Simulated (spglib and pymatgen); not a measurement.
EuBiAu: a form to analyse

An unreduced description of a crystal follows.

```xyz
6
Lattice="0.0000 0.0000 8.3014 -2.4230 4.1968 8.3014 -7.2691 4.1968 8.3014" Properties=species:S:1:pos:R:3 pbc="T T T"
Au    -1.0825     0.9638     3.4243
Au    -3.5056     2.3628     7.5750
Bi    -1.0825     0.9638     7.0171
Bi    -3.5056     2.3628    11.1679
Eu    -5.9286     3.7617     9.2554
Eu    -5.9286     3.7617    13.4061
```

### Question
Reduce this cell to its standard setting and name the space group.

### Answer
Hexagonal, point group 6mm, Pearson symbol hP6; the primitive cell holds 6 atoms. Sites, in one of the equivalent choices of origin:

Space group P6₃mc (No. 186); a = b = 4.8460 Å, c = 8.3014 Å, α = β = 90.00°, γ = 120.00°

| atom | site | symmetry | x | y | z |
|---|---|---|---|---|---|
| Eu | 2a | 3m. | 0.0000 | 0.0000 | 0.2437 |
| Bi | 2b | 3m. | 0.3333 | 0.6667 | 0.4741 |
| Au | 2b | 3m. | 0.3333 | 0.6667 | 0.0413 |

The structure is the DFT-relaxed one (GGA, GGA+U or r2SCAN) of Materials Project entry mp-1018695. Worked out with spglib and pymatgen to 0.01 Å.
